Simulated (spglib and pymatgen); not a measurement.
# Zr2Co12P7: a form to analyse

This cell was written in a non-standard basis with a shifted origin.

```xyz
21
Lattice="-5.0639 5.7427 5.6622 2.9135 8.5305 3.0697 0.6381 -11.6327 -10.5459" Properties=species:S:1:pos:R:3 pbc="T T T"
Co    -1.6336     7.7384     4.0664
Co     1.5171    -4.7692    -6.3886
Co     0.4769     1.7550     0.5159
Co    -4.2836    -2.8778    -2.2588
Co    -0.7694     1.8107    -1.8231
Co     0.8665     5.4032     2.0422
Co     1.2497     3.3173    -1.3135
Co    -1.8215     3.0293     0.8276
Co     0.5357    -0.3675    -2.6225
Co    -3.8281     2.9830     2.4331
Co     0.1180     9.2952     4.8722
Co    -1.5506    -0.6670    -1.3193
P     -0.6064     7.0880     2.2633
P      1.4744     1.0799    -1.2984
P     -2.1643    11.9806     7.2245
P      0.2796    -4.2561    -4.6102
P      1.7279    -0.8868    -4.3723
P     -1.2897     0.6175     0.3329
P      0.1728     3.9790     0.5475
Zr    -1.5811    -2.3798    -3.7870
Zr    -1.1164    -6.6976    -7.0000
```

Q: What is the symmetry of this crystal? Give space group, standard cell and sites.

A: Hexagonal, point group -6, Pearson symbol hP21; the primitive cell holds 21 atoms. Sites, in one of the equivalent choices of origin:

Space group P-6 (No. 174); a = b = 8.8392 Å, c = 3.5426 Å, α = β = 90.00°, γ = 120.00°

| atom | site | symmetry | x | y | z |
|---|---|---|---|---|---|
| Zr | 1a | -6.. | 0.0000 | 0.0000 | 0.0000 |
| Zr | 1d | -6.. | 0.3333 | 0.6667 | 0.5000 |
| Co | 3j | m.. | 0.1028 | 0.3958 | 0.0000 |
| Co | 3k | m.. | 0.2302 | 0.2809 | 0.5000 |
| Co | 3j | m.. | 0.3919 | 0.2136 | 0.0000 |
| Co | 3k | m.. | 0.5347 | 0.1001 | 0.5000 |
| P | 3k | m.. | 0.2588 | 0.0419 | 0.5000 |
| P | 1e | -6.. | 0.6667 | 0.3333 | 0.0000 |
| P | 3j | m.. | 0.0775 | 0.6282 | 0.0000 |

Structure: Materials Project mp-972631, relaxed with DFT. By spglib and pymatgen, symprec 0.01 Å.
